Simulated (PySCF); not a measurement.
Gas-phase reaction: 2 AlClF₂ + F₂ → Al₂F₆ + Cl₂

Computed with PySCF and rigid-rotor harmonic-oscillator thermochemistry at 1 bar. Table values come from the NASA 1993 polynomials. After a fit of one offset per element over all species, the range-separated, M06-2X, PBE0/def2-QZVP and CCSD(T)/def2-TZVPP enthalpies, where run, lie to one side of the table for Al₂F₆ (+36 kJ/mol): a fault of the table's entry, another state or a shared error of the levels is possible; this was not checked at source. † marks an energy on the PBE0/def2-TZVP geometry and frequencies; other levels use their own. 6-31G* has spherical d functions here. All species are closed-shell singlets. The table's entry may be an old estimate for AlClF₂, Al₂F₆ (not checked at source).

```json
[
 {"level": "table", "ΔH°(298 K), kJ": "-635.3"},
 {"level": "HF/6-31G*", "ΔH°(298 K), kJ": "[?]"},
 {"level": "HF/def2-TZVP†", "ΔH°(298 K), kJ": "-622.0"},
 {"level": "PBE/def2-SVP", "ΔH°(298 K), kJ": "[?]"},
 {"level": "PBE/def2-TZVP†", "ΔH°(298 K), kJ": "-559.9"},
 {"level": "PBE0/def2-QZVP†", "ΔH°(298 K), kJ": "-598.0"},
 {"level": "PBE0/def2-SVP†", "ΔH°(298 K), kJ": "-594.2"},
 {"level": "PBE0/def2-TZVP", "ΔH°(298 K), kJ": "[?]"},
 {"level": "ωB97M-V/def2-TZVP†", "ΔH°(298 K), kJ": "[?]"}
]
```

### Question
Some entries are withheld; supply them.

### Answer

- HF/6-31G*, ΔH°(298 K), kJ: -630.8
- PBE/def2-SVP, ΔH°(298 K), kJ: -575.3
- PBE0/def2-TZVP, ΔH°(298 K), kJ: -587.1
- ωB97M-V/def2-TZVP†, ΔH°(298 K), kJ: -602.5
